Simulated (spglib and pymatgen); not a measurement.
Cs2KTbCl6: one structure

Input:

```
Cs2KTbCl6
1.0
    0.00000     5.68752     5.68752
    5.68752     0.00000     5.68752
    5.68752     5.68752     0.00000
K Cs Tb Cl
1 2 1 6
Direct
  0.50000   0.50000   0.50000
  0.75000   0.75000   0.75000
  0.25000   0.25000   0.25000
  0.00000   0.00000   0.00000
  0.76676   0.23324   0.23324
  0.23324   0.76676   0.76676
  0.23324   0.76676   0.23324
  0.76676   0.23324   0.76676
  0.23324   0.23324   0.76676
  0.76676   0.76676   0.23324
```

**Question.** Find the space group, the conventional cell and the occupied Wyckoff positions.

**Answer.** Cubic, point group m-3m, Pearson symbol cF40; the primitive cell holds 10 atoms. Sites, in one of the equivalent choices of origin:

Space group Fm-3m (No. 225); a = b = c = 11.375 Å, α = β = γ = 90.00°

| atom | site | symmetry | x | y | z |
|---|---|---|---|---|---|
| K | 4b | m-3m | 0.5000 | 0.5000 | 0.5000 |
| Cs | 8c | -43m | 0.2500 | 0.2500 | 0.2500 |
| Tb | 4a | m-3m | 0.0000 | 0.0000 | 0.0000 |
| Cl | 24e | 4m.m | 0.0000 | 0.0000 | 0.2332 |

Coordinates from mp-580631 of the Materials Project (computed, not measured). By spglib and pymatgen, symprec 0.01 Å.
